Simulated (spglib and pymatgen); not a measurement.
This cell was written in a non-standard basis with a shifted origin.

```
CELL_PARAMETERS angstrom
      1.91570    10.30546    -3.82633
      3.83141     0.00000     0.00000
      1.91570   -10.30546     0.00000
ATOMIC_POSITIONS crystal
  Ni 0.53992 0.80263 0.07317
  Ni 0.53992 0.02687 0.62469
  Sc 0.03992 0.74561 0.68721
  Sc 0.03992 0.08389 0.01065
  Si 0.53992 0.47184 0.73475
  Si 0.03992 0.47168 0.23507
  Si 0.03992 0.35782 0.46279
  Si 0.53992 0.69674 0.28495
  Si 0.53992 0.35766 0.96311
  Si 0.53992 0.13276 0.41291
```

**Question.** Reduce this cell to its standard setting and name the space group.

**Answer.** Orthorhombic, point group mmm, Pearson symbol oS20; the primitive cell holds 10 atoms. Sites, in one of the equivalent choices of origin:

Space group Cmmm (No. 65); a = 3.831 Å, b = 20.611 Å, c = 3.826 Å, α = β = γ = 90.00°

```
atom  site  symmetry       x       y       z
----  ----  --------  ------  ------  ------
Sc      4i       m2m  0.0000  0.1691  0.0000
Si      4j       m2m  0.5000  0.2180  0.5000
Si      4i       m2m  0.0000  0.4431  0.0000
Si      4j       m2m  0.5000  0.4429  0.5000
Ni      4j       m2m  0.5000  0.1121  0.5000
```

Structure: Materials Project mp-3129, relaxed with DFT. Analysis: spglib and pymatgen, 0.01 Å.
